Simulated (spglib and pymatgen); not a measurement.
Simulated powder pattern, Cu Kα, λ = 1.54184 Å (kinematic, ideal powder, no thermal factors, no anomalous dispersion; the 14 strongest lines at most, above 1 %, up to 2θ = 90°):

```tsv
2θ (°)	I/Imax (%)
21.18	1.3
25.14	1.7
33.10	100
35.85	40
43.13	12
51.60	14
57.29	20
62.69	30
69.46	11
72.70	9.7
75.98	4.3
85.41	6.5
86.97	6.2
```

Q: Which structure gives this pattern?
A. InAs, P6₃mc (No. 186), a = b = 4.3114 Å, c = 7.0888 Å, α = β = 90.00°, γ = 120.00°
B. Y2Te3, Fddd, origin choice 1 (No. 70), a = 8.7577 Å, b = 12.3468 Å, c = 26.2002 Å, α = β = γ = 90.00°
C. Y2Se3, Fddd, origin choice 1 (No. 70), a = 8.2262 Å, b = 11.5296 Å, c = 24.5293 Å, α = β = γ = 90.00°
D. YIn, P4/mmm (No. 123), a = b = 3.5424 Å, c = 4.1950 Å, α = β = γ = 90.00°

A: D, YIn, P4/mmm (No. 123), a = b = 3.5424 Å, c = 4.1950 Å, α = β = γ = 90.00°

Other candidates: Y2Te3, DFT-relaxed, Materials Project mp-1189791; Y2Se3, DFT-relaxed, Materials Project mp-1105821; InAs, DFT-relaxed, Materials Project mp-1007652.

The structure is the DFT-relaxed one (GGA, GGA+U or r2SCAN) of Materials Project entry mp-1215997. Worked out with spglib and pymatgen to 0.01 Å.
